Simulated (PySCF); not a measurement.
Gas-phase reaction: 2 GeHCl + H₂ = 2 GeH₂ + Cl₂

Energies from PySCF, thermal terms from the rigid-rotor harmonic-oscillator model, ideal gas at 1 bar. † marks an energy on the PBE0/def2-TZVP geometry and frequencies. MP2 and CCSD(T) freeze the core. All species are closed-shell singlets. B3LYP is the form with VWN-RPA correlation. Ge: all electrons, no relativistic terms. GeHCl, GeH₂: computed as isolated molecules; such fragments, hydroxides, amides, oligomers or adducts are transient or little studied in the gas. MP2 isn't extrapolated to the basis-set limit; its ΔH°(298 K) is 414.6 kJ in def2-SVP and 422.5 kJ in def2-TZVPP. CCSD(T) isn't extrapolated to the basis-set limit; its ΔH°(298 K) is 392.1 kJ in def2-SVP and 397.5 kJ in def2-TZVPP. The harmonic model lacks anharmonicity and excited electronic states, which grow with temperature; levels with a mode under 35 cm⁻¹ are left out.

ΔH° and ΔS° at 298 K: B3LYP/def2-TZVP† 400 kJ, 4 J/K; CCSD(T)/def2-SVP† 392 kJ, 4 J/K; CCSD(T)/def2-TZVPP† 398 kJ, 4 J/K; M06-2X/def2-TZVP† 417 kJ, 4 J/K; MP2/def2-SVP† 415 kJ, 4 J/K.

Task: With the heat capacities included, give log10 K (1 bar) at 600, 800, 1800, 2000, 2500 K from B3LYP/def2-TZVP†, CCSD(T)/def2-SVP†, CCSD(T)/def2-TZVPP†, M06-2X/def2-TZVP†, MP2/def2-SVP†.

Result: 
| T (K) | B3LYP/def2-TZVP† | CCSD(T)/def2-SVP† | CCSD(T)/def2-TZVPP† | M06-2X/def2-TZVP† | MP2/def2-SVP† |
|---|---|---|---|---|---|
| 600 | -34.7 | -34.0 | -34.5 | -36.2 | -36.0 |
| 800 | -26.1 | -25.5 | -25.9 | -27.2 | -27.0 |
| 1800 | -11.7 | -11.5 | -11.6 | -12.2 | -12.1 |
| 2000 | -10.6 | -10.3 | -10.5 | -11.0 | -10.9 |
| 2500 | -8.5 | -8.3 | -8.4 | -8.8 | -8.8 |
